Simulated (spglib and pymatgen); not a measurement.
A powder of YZn5 is hexagonal.

Simulated powder pattern, Cu Kα, λ = 1.54184 Å (kinematic, ideal powder, no thermal factors, no anomalous dispersion; the 18 strongest lines at most, above 1 %, up to 2θ = 90°):

```json
[
 {"2θ (°)": "15.26", "I/Imax (%)": "8.9"},
 {"2θ (°)": "30.80", "I/Imax (%)": "13"},
 {"2θ (°)": "36.78", "I/Imax (%)": "31"},
 {"2θ (°)": "37.10", "I/Imax (%)": "9.9"},
 {"2θ (°)": "38.27", "I/Imax (%)": "99"},
 {"2θ (°)": "40.23", "I/Imax (%)": "13"},
 {"2θ (°)": "40.84", "I/Imax (%)": "16"},
 {"2θ (°)": "41.04", "I/Imax (%)": "100"},
 {"2θ (°)": "43.64", "I/Imax (%)": "18"},
 {"2θ (°)": "45.96", "I/Imax (%)": "26"},
 {"2θ (°)": "46.95", "I/Imax (%)": "8.7"},
 {"2θ (°)": "47.03", "I/Imax (%)": "13"},
 {"2θ (°)": "52.17", "I/Imax (%)": "8.9"},
 {"2θ (°)": "57.36", "I/Imax (%)": "11"},
 {"2θ (°)": "67.29", "I/Imax (%)": "9.2"},
 {"2θ (°)": "72.92", "I/Imax (%)": "24"},
 {"2θ (°)": "74.76", "I/Imax (%)": "11"},
 {"2θ (°)": "89.02", "I/Imax (%)": "10"}
]
```

Assign Miller indices and find the cell.

Centring P, a = 8.798 Å, b = 8.798 Å, c = 8.968 Å, α = 90.00°, β = 90.00°, γ = 120.00°. Lines: 15.26° (1 0 -1 1), 30.80° (2 0 -2 2), 36.78° (3 0 -3 1), 37.10° (2 1 -3 2), 38.27° (2 0 -2 3), 40.23° (0004), 40.84° (3 0 -3 2), 41.04° (2 2 -4 0), 43.64° (2 1 -3 3), 45.96° (2 2 -4 2), 46.95° (3 0 -3 3), 47.03° (2 0 -2 4), 52.17° (4 0 -4 2), 57.36° (4 0 -4 3), 67.29° (2 0 -2 6), 72.92° (4 2 -6 3), 74.76° (6 0 -6 0), 89.02° (4 4 -8 0). The structure behind the pattern has space group P6₃/mmc (No. 194); the lines alone need not fix it.

The structure is the DFT-relaxed one (GGA, GGA+U or r2SCAN) of Materials Project entry mp-1202791. (spglib and pymatgen; tolerance 0.01 Å.)
